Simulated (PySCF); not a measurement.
Ligand exchange on a metal centre used in film growth or etching (Cd OCH3-Br). Isolated molecules, 0 K electronic values unless said otherwise. One relaxed conformer stands for each flexible species; it need not be the lowest.

The numbers are results of B3LYP-D3(BJ)/def2-TZVP // r2SCAN-D4/def2-SVP (PySCF), not measurements. B3LYP has the VWN-RPA correlation part, as in Gaussian. 

| species | mean distance from the central atom to its bonded neighbours (Å) | HOMO–LUMO gap (eV) | charge on the central atom (Mulliken) (e) | HOMO (eV) | coordination number |
|---|---|---|---|---|---|
| 0 of 2 OCH3 replaced by Br | 1.966 | … | 0.86 | -6.97 | 2 |
| 1 of 2 OCH3 replaced by Br | 2.187 | 5.01 | … | -7.25 | 2 |
| 2 of 2 OCH3 replaced by Br | 2.404 | … | 0.71 | -8.13 | 2 |

Question: Fill in the missing entries.

Answer: 
- 0 of 2 OCH3 replaced by Br, HOMO–LUMO gap (eV): 5.14
- 1 of 2 OCH3 replaced by Br, charge on the central atom (Mulliken) (e): 0.79
- 2 of 2 OCH3 replaced by Br, HOMO–LUMO gap (eV): 5.50
